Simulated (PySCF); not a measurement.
Gas-phase reaction: 4 CH2CHF + C6H6 → CH2FCF3 + 4 C3H4 (propyne)

Method: PySCF energies plus ideal-gas RRHO corrections (1 bar). † marks an energy on the PBE0/def2-TZVP geometry and frequencies; other levels use their own. MP2 and CCSD(T) freeze the core. 6-31G* has spherical d functions here. All species are closed-shell singlets. B3LYP is the form with VWN-RPA correlation. MP2 isn't extrapolated to the basis-set limit. CCSD(T) isn't extrapolated to the basis-set limit.

```json
[
 {"level": "B3LYP/6-31G*", "ΔH°(298 K), kJ": "361"},
 {"level": "CCSD(T)/def2-SVP†", "ΔH°(298 K), kJ": "319"},
 {"level": "HF/def2-TZVP†", "ΔH°(298 K), kJ": "[?]"},
 {"level": "MP2/def2-SVP†", "ΔH°(298 K), kJ": "296"},
 {"level": "ωB97X-V/def2-TZVP†", "ΔH°(298 K), kJ": "[?]"}
]
```

What belongs in the gaps?


- HF/def2-TZVP†, ΔH°(298 K), kJ: 295
- ωB97X-V/def2-TZVP†, ΔH°(298 K), kJ: 343
